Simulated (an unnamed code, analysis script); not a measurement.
Computed results, one entry a study.

**Stoner picture of FePt (Tetraferroplatinum)**

It takes space group P4/mmm (No. 123, tetragonal). Conventional cell: a = 2.724 Å, b = 2.724 Å, c = 3.720 Å, α = 90.00°, β = 90.00°, γ = 90.00°. Nearest to Fe lie 8 Pt at 2.68 Å and 4 Fe at 2.72 Å. Nearest to Pt lie 8 Fe at 2.68 Å and 4 Pt at 2.72 Å. Farther neighbours are not listed.

| Item | Value |
| --- | --- |
| method | PBE, PAW set soft_1; collinear runs at fixed total moment and in a field on the spins (and 4 further levels or steps) |
| program | unnamed code and analysis script 1 |
| settings of one run | cutoff 420 eV, 14×14×10 k-mesh, Fermi-Dirac occupations, smearing width 0.05 eV |
| notes | Among the fixed moments, E(M) falls 720 meV below the state without spin and is lowest near 3.111 μB on this grid. I·N/2 = 1.9 is over 1, so the state without spin is unstable to a uniform moment. In doubt: the program’s search for lower states was switched off, so a lower magnetic state than those reached may exist. |
| state of the free run | ferromagnetic |
| net moment of the free run | 3.28 μB |
| energy of the free run from the state without spin | -731 meV a cell |
| lowest of the fixed moments tried | M = 3.111 μB, -720 meV |
| dM/dB between 0 and 300 T | 0.0745 μB a cell per 1000 T |

At this level the system is magnetic: the free run keeps 2.96 μB on the largest site. No other order was typed. The free run, at 3.28 μB, lies 731 meV under the state without spin and so below every fixed moment tried: the minimum falls between two of them.

Wall times in the study that this comes from, which may hold more runs than are used here (unnamed code, FePt, 2 atoms, cutoff 420 eV), on shared hosts:

| run | level | k-mesh | hardware | runs | wall time |
| --- | --- | --- | --- | --- | --- |
| SCF | PBE, spin-polarised | 12×12×9 | 2 threads of Arm Neoverse V1 | 1 | 9.8 s |
| SCF, from a saved state | PBE, spin-polarised | 14×14×10 | 2 threads of Arm Neoverse V1 | 1 | 6.2 s |
| SCF | PBE | 14×14×10 | 1 thread of Arm Neoverse V1 | 2 | 7.6 s each |
| SCF | PBE, spin-polarised | 14×14×10 | 1 thread of Arm Neoverse V1 | 13 | 16 to 25 s each |

Each time is that of one step. Some steps read the files of earlier runs, which need not all be listed here.

[Hosts, paths, dates, database ids (printed as entryN), source tags and the programs' standing remarks are cut or masked in the printed files.]
